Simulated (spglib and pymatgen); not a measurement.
Space group C2/m (No. 12); a = 12.7355 Å, b = 3.7766 Å, c = 11.5310 Å, α = γ = 90.00°, β = 104.62°

```csv
atom,site,symmetry,x,y,z
Ho,2a,2/m,0.0000,0.0000,0.0000
Ho,4i,m,0.1116,0.0000,0.4214
Ho,4i,m,0.3003,0.0000,0.1878
S,2d,2/m,0.0000,0.5000,0.5000
S,4i,m,0.1589,0.5000,0.0511
S,4i,m,0.0411,0.0000,0.7850
S,4i,m,0.2591,0.0000,0.6472
```

Task: Do the factor-group analysis of the Γ-point phonons.

Result: Point group 2/m, 12 atoms in the primitive cell, 36 modes. Γ = 10Ag + 5Bg + 7Au + 14Bu. Acoustic: Au + 2Bu. IR active: 6Au + 12Bu. Raman active: 10Ag + 5Bg. Silent: none. (Labels as in phonopy's character tables, standard setting.)

Task: Which tensor components does the point group allow?

Result: 
```
Property                                                                                                     Value
------------------------  ----------------------------------------------------------------------------------------
Point group                                                                                                    2/m
Centre of inversion                                                                                            yes
Chiral (Sohncke) group                                                                                          no
Spontaneous polarisation                                                                                 forbidden
Dielectric tensor                                                       4 independent; non-zero ε11, ε22, ε33, ε13
Piezoelectric tensor                                                                                      all zero
Elastic tensor            13 independent; non-zero C11, C12, C13, C15, C22, C23, C25, C33, C35, C44, C46, C55, C66
```

(Cartesian frame: b along y, a along x; Voigt indices.)

Structure: Materials Project mp-1102510, relaxed with DFT. Worked out with spglib and pymatgen to 0.01 Å.
